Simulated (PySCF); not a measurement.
Gas-phase reaction: 3 GeH2 + 3 H2 + c-Si3H6 = 3 H3SiGeH3

Computed with PySCF and rigid-rotor harmonic-oscillator thermochemistry at 1 bar. † marks an energy on the PBE0/def2-TZVP geometry and frequencies. MP2 and CCSD(T) freeze the core. All species are closed-shell singlets. B3LYP is the form with VWN-RPA correlation. Ge: all electrons, no relativistic terms. GeH2, c-Si3H6: computed as isolated molecules; such fragments, hydroxides, amides, oligomers or adducts are transient or little studied in the gas. MP2 isn't extrapolated to the basis-set limit; its ΔH°(298 K) is -746.3 kJ in def2-SVP and -750.8 kJ in def2-TZVPP. CCSD(T) isn't extrapolated to the basis-set limit; its ΔH°(298 K) is -702.3 kJ in def2-SVP and -716.9 kJ in def2-TZVPP. The harmonic model lacks anharmonicity and excited electronic states, which grow with temperature; levels with a mode under 35 cm⁻¹ are left out. Internal rotation in H3SiGeH3 is treated as a harmonic vibration of one conformer, which makes the entropy rough.

ΔH° and ΔS° at 298 K: B3LYP/def2-TZVP† -643 kJ, -482 J/K; BLYP/def2-TZVP† -587 kJ, -482 J/K; CCSD(T)/def2-SVP† -702 kJ, -482 J/K; HF/def2-TZVP† -693 kJ, -482 J/K; MP2/def2-SVP† -746 kJ, -482 J/K.

### Question
With the heat capacities included, give log10 K (1 bar) at 500, 800, 1000, 1200, 2500 K from B3LYP/def2-TZVP†, BLYP/def2-TZVP†, CCSD(T)/def2-SVP†, HF/def2-TZVP†, MP2/def2-SVP†.

### Answer
```csv
T (K),B3LYP/def2-TZVP†,BLYP/def2-TZVP†,CCSD(T)/def2-SVP†,HF/def2-TZVP†,MP2/def2-SVP†
500,41.8,36.0,48.0,47.0,52.6
800,16.4,12.7,20.2,19.6,23.1
1000,8.0,5.0,11.1,10.6,13.4
1200,2.4,0.0,5.0,4.6,6.9
2500,-11.4,-12.6,-10.1,-10.3,-9.2
```
